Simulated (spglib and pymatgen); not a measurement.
Simulated powder pattern, Co Kα, λ = 1.79026 Å (kinematic, ideal powder, no thermal factors, no anomalous dispersion; the 14 strongest lines at most, above 1 %, up to 2θ = 90°):

```
2θ (°)  I/Imax (%)
------  ----------
19.57           45
22.63          9.0
32.22          100
37.98           20
46.21           36
50.63          6.6
52.05          3.3
57.45           39
61.30           10
67.42           22
70.96          9.7
76.70           20
85.64          7.6
88.95          6.3
```

Q: Pick the candidate that matches the pattern.
(A) Cs2RbIrF6, Fm-3m (No. 225), a = b = c = 9.4494 Å, α = β = γ = 90.00°
(B) KRb2IrF6, Fm-3m (No. 225), a = b = c = 9.1241 Å, α = β = γ = 90.00°
(C) K2NaIrF6, Fm-3m (No. 225), a = b = c = 8.5550 Å, α = β = γ = 90.00°
(D) KRb2PdF6, Fm-3m (No. 225), a = b = c = 9.1624 Å, α = β = γ = 90.00°

A: B, KRb2IrF6, Fm-3m (No. 225), a = b = c = 9.1241 Å, α = β = γ = 90.00°

Other candidates: KRb2PdF6, DFT-relaxed, Materials Project mp-1113755; Cs2RbIrF6, DFT-relaxed, Materials Project mp-1111965; K2NaIrF6, DFT-relaxed, Materials Project mp-1111884.

The structure is the DFT-relaxed one (GGA, GGA+U or r2SCAN) of Materials Project entry mp-1113764. By spglib and pymatgen, symprec 0.01 Å.
